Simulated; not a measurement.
Subject: the energy change on adding 3 H to slab B from H2 (gas). Reaction: cell B + 3/2 H2 (gas) → cell A. Negative: the products are lower in energy.

Cell A: a slab of ZnO (wurtzite, P6₃mc) cut along (1 0 -1 0), 68 atoms, rectangular cell of 6.56 × 10.59 Å (69.4 Å²), symmetry Pm within 0.02 Å, 10.9 Å thick under 16 Å of vacuum, in-plane vectors held at the crystal's; planes from bottom to top: Zn4O4 × 8 | H4, its two faces unlike (dipole correction applied); added, foreign or displaced atoms, above the top plane: two times H bound to 1 Zn at 1.59 Å; two times H bound to 1 Zn at 1.58 Å; partly filled levels (a metallic host or states in the gap) with PBE; against B it holds 3 H more, on a cell with eight atoms a plane; spin state with PBE: moments up on 8 and down on 2 atoms, net moment 1.9 μB a cell, k-point mesh 4×2×1.
```
CELL_PARAMETERS angstrom
      6.55878     0.00000     0.00000
      0.00000    10.58649     0.00000
      0.00000     0.00000    26.98251
ATOMIC_POSITIONS crystal
  Zn 0.24957 0.99421 0.32675
  Zn 0.49944 0.22590 0.30857
  O  0.24949 0.30541 0.33082
  O  0.49957 0.05268 0.29638
  Zn 0.99952 0.99695 0.43525
  Zn 0.24954 0.24339 0.40347
  O  0.99947 0.30683 0.43587
  O  0.24956 0.05547 0.40030
  Zn 0.74967 0.99632 0.54122
  Zn 0.99950 0.24648 0.50685
  O  0.74958 0.30818 0.53981
  O  0.99951 0.05702 0.50581
  Zn 0.49946 0.99830 0.64643
  Zn 0.75076 0.25101 0.61299
  O  0.49951 0.32141 0.63738
  O  0.74930 0.06291 0.61035
  Zn 0.24954 0.49413 0.32671
  Zn 0.49955 0.72598 0.30854
  O  0.24956 0.80550 0.33078
  O  0.49947 0.55269 0.29634
  Zn 0.99949 0.49688 0.43523
  Zn 0.24960 0.74340 0.40343
  O  0.99953 0.80692 0.43584
  O  0.24955 0.55542 0.40027
  Zn 0.74943 0.49621 0.54115
  Zn 0.99953 0.74642 0.50682
  O  0.74962 0.80832 0.53970
  O  0.99950 0.55695 0.50579
  Zn 0.49948 0.49795 0.64661
  Zn 0.75021 0.75125 0.61286
  O  0.49949 0.82203 0.63733
  O  0.74845 0.56308 0.61024
  Zn 0.74955 0.99422 0.32674
  Zn 0.99938 0.22596 0.30862
  O  0.74940 0.30542 0.33082
  O  0.99957 0.05274 0.29642
  Zn 0.49951 0.99695 0.43529
  Zn 0.74941 0.24336 0.40346
  O  0.49949 0.30679 0.43592
  O  0.74947 0.05545 0.40031
  Zn 0.24938 0.99633 0.54123
  Zn 0.49952 0.24642 0.50697
  O  0.24945 0.30817 0.53981
  O  0.49952 0.05697 0.50588
  Zn 0.99951 0.99871 0.64707
  Zn 0.24824 0.25107 0.61299
  O  0.99949 0.32359 0.63789
  O  0.24969 0.06294 0.61035
  Zn 0.74948 0.49416 0.32670
  Zn 0.99956 0.72590 0.30860
  O  0.74954 0.80550 0.33078
  O  0.99954 0.55263 0.29636
  Zn 0.49952 0.49681 0.43522
  Zn 0.74947 0.74344 0.40343
  O  0.49954 0.80691 0.43588
  O  0.74946 0.55545 0.40027
  Zn 0.24959 0.49619 0.54114
  Zn 0.49953 0.74648 0.50691
  O  0.24944 0.80833 0.53970
  O  0.49950 0.55701 0.50579
  Zn 0.99946 0.49954 0.64629
  Zn 0.24878 0.75121 0.61285
  O  0.99951 0.82280 0.63789
  O  0.25048 0.56306 0.61023
  H  0.49947 0.07338 0.69729
  H  0.49933 0.56770 0.69858
  H  0.99940 0.08719 0.69433
  H  0.99947 0.59047 0.69296
```

Cell B: a slab of ZnO (wurtzite, P6₃mc) cut along (1 0 -1 0), 65 atoms, rectangular cell of 6.56 × 10.59 Å (69.4 Å²), symmetry Pm within 0.02 Å, 10.9 Å thick under 16 Å of vacuum, in-plane vectors held at the crystal's; planes from bottom to top: Zn4O4 × 6 | Zn8O8 | H, its two faces unlike (dipole correction applied); added, foreign or displaced atoms, above the top plane: H bound to 1 Zn at 1.57 Å; partly filled levels (a metallic host or states in the gap) with PBE; spin state with PBE: parallel moments, net moment 0.9 μB a cell, k-point mesh 4×2×1.
```
CELL_PARAMETERS angstrom
      6.55878     0.00000     0.00000
      0.00000    10.58649     0.00000
      0.00000     0.00000    26.98251
ATOMIC_POSITIONS crystal
  Zn 0.24968 0.00057 0.32605
  Zn 0.50000 0.23230 0.30878
  O  0.24990 0.31197 0.33102
  O  0.50000 0.05937 0.29604
  Zn 0.00000 0.00365 0.43488
  Zn 0.24983 0.24979 0.40373
  O  0.00000 0.31273 0.43663
  O  0.24939 0.06200 0.39980
  Zn 0.74639 0.00177 0.53989
  Zn 0.00000 0.25188 0.50804
  O  0.74995 0.31311 0.54163
  O  0.00000 0.06226 0.50591
  Zn 0.50000 0.99638 0.64974
  Zn 0.74920 0.24943 0.61588
  O  0.50000 0.31482 0.64432
  O  0.74717 0.06214 0.61071
  Zn 0.24997 0.50041 0.32554
  Zn 0.50000 0.73233 0.30801
  O  0.24994 0.81187 0.33035
  O  0.50000 0.55925 0.29542
  Zn 0.00000 0.50248 0.43358
  Zn 0.24991 0.75010 0.40293
  O  0.00000 0.81344 0.43561
  O  0.24985 0.56217 0.39930
  Zn 0.75021 0.50061 0.53758
  Zn 0.00000 0.75359 0.50652
  O  0.75021 0.81308 0.54028
  O  0.00000 0.56370 0.50446
  Zn 0.50000 0.48747 0.63184
  Zn 0.75247 0.75603 0.61350
  O  0.50000 0.81964 0.63905
  O  0.75060 0.56651 0.60974
  Zn 0.75032 0.00057 0.32605
  Zn 0.00000 0.23227 0.30865
  O  0.75010 0.31197 0.33102
  O  0.00000 0.05941 0.29576
  Zn 0.50000 0.00334 0.43411
  Zn 0.75017 0.24979 0.40373
  O  0.50000 0.31319 0.43634
  O  0.75061 0.06200 0.39980
  Zn 0.25361 0.00177 0.53989
  Zn 0.50000 0.25318 0.50771
  O  0.25005 0.31311 0.54163
  O  0.50000 0.06359 0.50479
  Zn 0.00000 0.98736 0.63322
  Zn 0.25080 0.24943 0.61588
  O  0.00000 0.31265 0.64458
  O  0.25283 0.06214 0.61071
  Zn 0.75003 0.50041 0.32554
  Zn 0.00000 0.73221 0.30799
  O  0.75006 0.81187 0.33035
  O  0.00000 0.55917 0.29535
  Zn 0.50000 0.50291 0.43354
  Zn 0.75009 0.75010 0.40293
  O  0.50000 0.81322 0.43564
  O  0.75015 0.56217 0.39930
  Zn 0.24979 0.50061 0.53758
  Zn 0.50000 0.75354 0.50669
  O  0.24979 0.81308 0.54028
  O  0.50000 0.56361 0.50453
  Zn 0.00000 0.48540 0.63212
  Zn 0.24753 0.75603 0.61350
  O  0.00000 0.81240 0.64465
  O  0.24940 0.56651 0.60974
  H  0.50000 0.06731 0.70091
```

Reference: an isolated H2 molecule (singlet) in a box of 11 × 11 × 13 Å.

Plane-wave PAW calculations with the program, its default PAW set, cutoff 420 eV, 500 eV for r2SCAN. The structures are at rest with PBE, within the held lattices; other levels are single points on them. Neutral cells; Fermi-Dirac smearing of at most 0.05 eV in the solids, energies taken to zero width. The lattices are those relaxed with PBE, so at other levels the solids can be strained, which adds to the spread. Larger cells are relaxed from a start prepared with the learned potential CHGNet, on a coarser mesh till forces fall under 0.03 eV/Å, which some starts already meet. A dispersion term (D3(BJ), or D4 for r2SCAN) was computed beside these levels and is taken off wherever the name lacks it. The PAW files were made for PBE and serve at the other functionals too. Space groups of crystals are read within 0.01 Å. Nuclei at rest; no vibrational terms. Cells are local rest points, mostly with their start's symmetry. No search over spin orders was made beyond those shown. No correction for cell size. Cell B has symmetry Pm within 0.02 Å and got no random move, so less symmetric positions, which may lie lower, weren't tried.

Q: What is the computed value (r2SCAN)?

A: 5.25 eV, for cell B + 3/2 H2 (gas) → cell A.

Q: How does the value move with the functional?

A: 
```tsv
Level	value (eV)	less r2SCAN
PBE	5.14	-0.11
```

The levels shown span 0.11 eV, from PBE (5.14) to r2SCAN (5.25).
